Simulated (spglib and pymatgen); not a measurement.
This cell was written in a non-standard basis with a shifted origin.

```
Cs2W(OF2)2
1.0
   -3.52374    -0.83223    -3.40502
   -7.74076    -9.11413     2.59367
   -7.50720    -2.96805     1.04456
Cs F O W
2 4 2 1
Cartesian
-11.89357  -8.55496  -0.56755
 -9.03617  -5.33003  -1.33218
-16.24762 -11.32437   0.61664
-12.18931  -5.52868  -1.47181
-14.10658  -9.87415   1.37961
-10.80662  -6.14667   1.17024
-10.90073  -9.65963   2.24338
 -6.50527  -3.39314  -0.73809
 -6.59449  -2.38543  -2.24670
```

Question: Determine the space group and list the independent atoms.

Answer: Monoclinic, point group 2/m, Pearson symbol mS18; the primitive cell holds 9 atoms. Sites, in one of the equivalent choices of origin:

Space group C2/m (No. 12); a = 11.062 Å, b = 6.209 Å, c = 4.970 Å, α = 90.00°, β = 91.38°, γ = 90.00°

```json
[
 {"atom": "Cs", "site": "4i", "symmetry": "m", "x": "0.1750", "y": "0.5000", "z": "0.3040"},
 {"atom": "W", "site": "2a", "symmetry": "2/m", "x": "0.0000", "y": "0.0000", "z": "0.0000"},
 {"atom": "O", "site": "4i", "symmetry": "m", "x": "0.1412", "y": "0.0000", "z": "0.1943"},
 {"atom": "F", "site": "8j", "symmetry": "1", "x": "0.4352", "y": "0.2755", "z": "0.2262"}
]
```

Structure: Materials Project mp-1226138, relaxed with DFT. Analysis: spglib and pymatgen, 0.01 Å.
